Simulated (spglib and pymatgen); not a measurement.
```cif
data_Cs2
_chemical_formula_sum 'Cs2'
_space_group_name_H-M_alt 'I4/mmm'
_space_group_IT_number 139
_space_group_name_Hall '-I 4 2'
_cell_length_a 5.50015
_cell_length_b 5.50015
_cell_length_c 8.19448
_cell_angle_alpha 90.000
_cell_angle_beta 90.000
_cell_angle_gamma 90.000
loop_
_atom_site_label
_atom_site_type_symbol
_atom_site_symmetry_multiplicity
_atom_site_Wyckoff_symbol
_atom_site_fract_x
_atom_site_fract_y
_atom_site_fract_z
_atom_site_occupancy
Cs1 Cs 2 a 0.00000 0.00000 0.00000 1
```

Decompose the zone-centre vibrations into irreducible representations and say which are IR or Raman active.

Point group 4/mmm, 1 atom in the primitive cell, 3 modes. Γ = A2u + Eu. Acoustic: A2u + Eu. IR active: none. Raman active: none. Silent: none. (Labels as in phonopy's character tables, standard setting.)

Coordinates from mp-1183694 of the Materials Project (computed, not measured). Analysis: spglib and pymatgen, 0.01 Å.
